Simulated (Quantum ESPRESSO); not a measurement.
```yaml
crystal:
  lattice:
    - [0.00000, 6.44146, 6.44146]
    - [6.44146, 0.00000, 6.44146]
    - [6.44146, 6.44146, 0.00000]
  atoms:
    - { symbol: Cs, position: [0.75000, 0.75000, 0.75000] }
    - { symbol: Cs, position: [0.25000, 0.25000, 0.25000] }
    - { symbol: Rb, position: [0.50000, 0.50000, 0.50000] }
    - { symbol: In, position: [0.00000, 0.00000, 0.00000] }
    - { symbol: I, position: [0.77134, 0.22866, 0.22866] }
    - { symbol: I, position: [0.22866, 0.77134, 0.77134] }
    - { symbol: I, position: [0.22866, 0.77134, 0.22866] }
    - { symbol: I, position: [0.77134, 0.22866, 0.77134] }
    - { symbol: I, position: [0.22866, 0.22866, 0.77134] }
    - { symbol: I, position: [0.77134, 0.77134, 0.22866] }
```
The geometry is a computed Materials Project entry, not a measured one. It is Cs2RbInI6 in Fm-3m; whether this form has been observed was not checked. Stability against distortions was not tested.

A lattice sum over point charges, one formal value an element (Cs +1, Rb +1, In +3, I -1), with no Sternheimer factor, costs far less than a self-consistent run. Taken along the main axis of each site's self-consistent tensor, it gives:

| site | V along that axis, point charges (a.u.) |
|---|---|
| I (atoms 5, 6, 7, 8, 9, 10) | 0.030 |

**Question.** How do the values of the PAW reconstruction of the field gradient on a scalar-relativistic PBE ground state (a modified build of Quantum ESPRESSO, JTH datasets) compare?

**Answer.** 
```json
[
 {"site": "I", "Vzz, PAW (a.u.)": "4.094", "PAW over point charges": "140"}
]
```
  Cores are frozen. I had no test against all-electron runs. Spin–orbit coupling is left out, a limit on I.
